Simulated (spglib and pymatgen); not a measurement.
Simulated powder pattern, Cu Kα1, λ = 1.54056 Å (kinematic, ideal powder, no thermal factors, no anomalous dispersion; the 14 strongest lines at most, above 1 %, up to 2θ = 90°):

```json
[
 {"2θ (°)": "25.55", "I/Imax (%)": "26"},
 {"2θ (°)": "30.11", "I/Imax (%)": "16"},
 {"2θ (°)": "36.88", "I/Imax (%)": "100"},
 {"2θ (°)": "39.48", "I/Imax (%)": "58"},
 {"2θ (°)": "39.89", "I/Imax (%)": "43"},
 {"2θ (°)": "45.04", "I/Imax (%)": "16"},
 {"2θ (°)": "47.97", "I/Imax (%)": "8.0"},
 {"2θ (°)": "53.80", "I/Imax (%)": "14"},
 {"2θ (°)": "54.82", "I/Imax (%)": "10"},
 {"2θ (°)": "61.71", "I/Imax (%)": "23"},
 {"2θ (°)": "67.91", "I/Imax (%)": "10"},
 {"2θ (°)": "68.75", "I/Imax (%)": "24"},
 {"2θ (°)": "72.71", "I/Imax (%)": "8.2"},
 {"2θ (°)": "73.84", "I/Imax (%)": "22"}
]
```

Problem. Which structure gives this pattern?
A) TaReSi, P-62m (No. 189), a = b = 6.8116 Å, c = 3.2554 Å, α = β = 90.00°, γ = 120.00°
B) HfReSi, P-62m (No. 189), a = b = 6.9668 Å, c = 3.4051 Å, α = β = 90.00°, γ = 120.00°
C) Ce(Re2Si)2, Cmmm (No. 65), a = 4.1671 Å, b = 13.7760 Å, c = 4.1159 Å, α = β = γ = 90.00°

Solution. B, HfReSi, P-62m (No. 189), a = b = 6.9668 Å, c = 3.4051 Å, α = β = 90.00°, γ = 120.00°

Other candidates: Ce(Re2Si)2, DFT-relaxed, Materials Project mp-27861; TaReSi, DFT-relaxed, Materials Project mp-1079158.

Structure: Materials Project mp-1079831, relaxed with DFT. Worked out with spglib and pymatgen to 0.01 Å.
